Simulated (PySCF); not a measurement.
Gas-phase reaction: 2 CCl2 + C2H6 + 2 C2H3 (vinyl) = 4 C2H3Cl

Energies from PySCF (xtb for GFN2), thermal terms from the rigid-rotor harmonic-oscillator model, ideal gas at 1 bar. † marks an energy on the PBE0/def2-TZVP geometry and frequencies; other levels use their own. Open shells (unrestricted): C2H3 (vinyl) (multiplicity 2); the rest are closed-shell singlets. GFN2 has no spin-polarisation term. The harmonic model lacks anharmonicity and excited electronic states, which grow with temperature; levels with a mode under 35 cm⁻¹ are left out. Internal rotation in C2H6 is treated as a harmonic vibration of one conformer, which makes the entropy rough.

ΔH° and ΔS° at 298 K: GFN2-xTB -896 kJ, -166 J/K; PBE0/def2-SVP† -895 kJ, -171 J/K; PBE0/def2-TZVP -869 kJ, -171 J/K; LDA/def2-TZVP† -951 kJ, -171 J/K; ωB97M-V/def2-TZVP† -875 kJ, -171 J/K.

### Question
With the heat capacities included, give log10 K (1 bar) at 600, 800, 1000, 2000, 2500 K from GFN2-xTB, PBE0/def2-SVP†, PBE0/def2-TZVP, LDA/def2-TZVP†, ωB97M-V/def2-TZVP†.

### Answer
```json
[
 {"T (K)": "600", "GFN2-xTB": "69.3", "PBE0/def2-SVP†": "68.9", "PBE0/def2-TZVP": "66.6", "LDA/def2-TZVP†": "73.8", "ωB97M-V/def2-TZVP†": "67.2"},
 {"T (K)": "800", "GFN2-xTB": "49.8", "PBE0/def2-SVP†": "49.4", "PBE0/def2-TZVP": "47.7", "LDA/def2-TZVP†": "53.0", "ωB97M-V/def2-TZVP†": "48.1"},
 {"T (K)": "1000", "GFN2-xTB": "38.1", "PBE0/def2-SVP†": "37.7", "PBE0/def2-TZVP": "36.3", "LDA/def2-TZVP†": "40.6", "ωB97M-V/def2-TZVP†": "36.6"},
 {"T (K)": "2000", "GFN2-xTB": "14.9", "PBE0/def2-SVP†": "14.4", "PBE0/def2-TZVP": "13.7", "LDA/def2-TZVP†": "15.9", "ωB97M-V/def2-TZVP†": "13.9"},
 {"T (K)": "2500", "GFN2-xTB": "10.3", "PBE0/def2-SVP†": "9.8", "PBE0/def2-TZVP": "9.3", "LDA/def2-TZVP†": "11.0", "ωB97M-V/def2-TZVP†": "9.4"}
]
```
